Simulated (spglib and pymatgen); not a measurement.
Space group Amm2 (No. 38); a = 5.1142 Å, b = 3.1504 Å, c = 16.3470 Å, α = 90.00°, β = 90.00°, γ = 90.00°

```json
[
 {"atom": "Mg", "site": "2a", "symmetry": "mm2", "x": "0.0000", "y": "0.0000", "z": "0.9992"},
 {"atom": "Mg", "site": "2a", "symmetry": "mm2", "x": "0.0000", "y": "0.0000", "z": "0.6682"},
 {"atom": "Mg", "site": "2a", "symmetry": "mm2", "x": "0.0000", "y": "0.0000", "z": "0.3327"},
 {"atom": "Mg", "site": "2b", "symmetry": "mm2", "x": "0.5000", "y": "0.5000", "z": "0.3862"},
 {"atom": "Mg", "site": "2b", "symmetry": "mm2", "x": "0.5000", "y": "0.5000", "z": "0.0575"},
 {"atom": "Cd", "site": "2b", "symmetry": "mm2", "x": "0.5000", "y": "0.5000", "z": "0.7228"}
]
```

In the conventional cell, repeated periodically, the Mg atom at (0.0000, 0.0000, 0.6682) of the first cell is removed; no atom relaxes.

Task: Which space group has the crystal after this change?

Result: Orthorhombic, point group mm2 (order 4, from 4), Pearson symbol oP11. Geometry alone; nothing is said of energy. Sites in one of the equivalent settings:

Space group Pmm2 (No. 25); a = 3.150 Å, b = 5.114 Å, c = 16.347 Å, α = 90.00°, β = 90.00°, γ = 90.00°

```
atom  site  symmetry       x       y       z
----  ----  --------  ------  ------  ------
Mg      1c       mm2  0.5000  0.0000  0.5008
Mg      1c       mm2  0.5000  0.0000  0.8318
Mg      1a       mm2  0.0000  0.0000  0.6673
Mg      1d       mm2  0.5000  0.5000  0.6138
Mg      1d       mm2  0.5000  0.5000  0.9425
Cd      1b       mm2  0.0000  0.5000  0.7772
Mg      1a       mm2  0.0000  0.0000  0.0008
Mg      1c       mm2  0.5000  0.0000  0.1673
Mg      1b       mm2  0.0000  0.5000  0.1138
Mg      1b       mm2  0.0000  0.5000  0.4425
Cd      1d       mm2  0.5000  0.5000  0.2772
```

Structure: Materials Project mp-1094951, relaxed with DFT. Analysis: spglib and pymatgen, 0.01 Å.
